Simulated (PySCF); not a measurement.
Gas-phase reaction: 2 C3H4 (propyne) + 4 H → 3 C2H4

Method: PySCF energies plus ideal-gas RRHO corrections (1 bar). Table values come from the NASA 1993 polynomials. † marks an energy on the PBE0/def2-TZVP geometry and frequencies; other levels use their own. CCSD(T) freezes the core. 6-31G* has spherical d functions here. Open shells (unrestricted): H (multiplicity 2); the rest are closed-shell singlets. CCSD(T) isn't extrapolated to the basis-set limit; its ΔH°(298 K) is -1050.0 kJ in def2-SVP and -1080.8 kJ in def2-TZVPP. The harmonic model lacks anharmonicity and excited electronic states, which grow with temperature; levels with a mode under 35 cm⁻¹ are left out.

ΔH° and ΔS° at 298 K: table -1084 kJ, -298 J/K; BLYP/def2-TZVP† -1076 kJ, -295 J/K; CCSD(T)/def2-SVP† -1050 kJ, -295 J/K; CCSD(T)/def2-TZVPP† -1081 kJ, -295 J/K; HF/6-31G* -884 kJ, -292 J/K.

### Question
With the heat capacities included, give log10 K at 800, 1400, 1800, 2000, 2500 K for each.

### Answer
```tsv
T (K)	table	BLYP/def2-TZVP†	CCSD(T)/def2-SVP†	CCSD(T)/def2-TZVPP†	HF/6-31G*
800	53.9	53.6	51.9	53.9	41.2
1400	22.6	22.4	21.4	22.6	15.3
1800	13.2	13.0	12.3	13.2	7.5
2000	9.9	9.7	9.1	9.9	4.8
2500	3.9	3.8	3.2	3.9	-0.2
```
Ten kJ in ΔG° is worth 0.65 decades in K at 800 K and 0.21 at 2500 K. Holding ΔH° and ΔS° at their 298 K values would give 7.1 (table), 7.0 (BLYP/def2-TZVP†), 6.5 (CCSD(T)/def2-SVP†) at 2500 K.
